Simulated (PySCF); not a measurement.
Gas-phase reaction: 4 C3H4 (allene) → 4 C2H2 (acetylene) + C4H8 (isobutene)

Computed with PySCF (xtb for GFN2) and rigid-rotor harmonic-oscillator thermochemistry at 1 bar. 'Table' is the NASA 1993 thermochemical table (part measured, part estimated). † marks an energy on the PBE0/def2-TZVP geometry and frequencies; other levels use their own. CCSD(T) freezes the core. 6-31G* has spherical d functions here. All species are closed-shell singlets. B3LYP is the form with VWN-RPA correlation. CCSD(T) isn't extrapolated to the basis-set limit. The harmonic model lacks anharmonicity and excited electronic states, which grow with temperature; levels with a mode under 35 cm⁻¹ are left out. Internal rotation in C4H8 (isobutene) is treated as a harmonic vibration of one conformer, which makes the entropy rough.

ΔH° and ΔS° at 298 K: table 132 kJ, 122 J/K; B3LYP/def2-TZVP† 215 kJ, 121 J/K; CCSD(T)/def2-SVP† 152 kJ, 121 J/K; GFN2-xTB 157 kJ, 126 J/K; HF/6-31G* 161 kJ, 117 J/K; M06-2X/def2-TZVP† 178 kJ, 121 J/K.

With the heat capacities included, give log10 K at 500, 800, 1200, 1800, 2500 K for each.


| T (K) | table | B3LYP/def2-TZVP† | CCSD(T)/def2-SVP† | GFN2-xTB | HF/6-31G* | M06-2X/def2-TZVP† |
|---|---|---|---|---|---|---|
| 500 | -7.2 | -16.0 | -9.5 | -9.7 | -10.5 | -12.1 |
| 800 | -1.8 | -7.3 | -3.2 | -3.3 | -4.0 | -4.9 |
| 1200 | 1.2 | -2.4 | 0.3 | 0.3 | -0.3 | -0.8 |
| 1800 | 3.2 | 0.8 | 2.6 | 2.6 | 2.2 | 1.9 |
| 2500 | 4.3 | 2.7 | 4.0 | 4.0 | 3.5 | 3.4 |
Ten kJ in ΔG° is worth 1.04 decades in K at 500 K and 0.21 at 2500 K. Holding ΔH° and ΔS° at their 298 K values would give 3.6 (table), 1.8 (B3LYP/def2-TZVP†), 3.1 (CCSD(T)/def2-SVP†) at 2500 K.
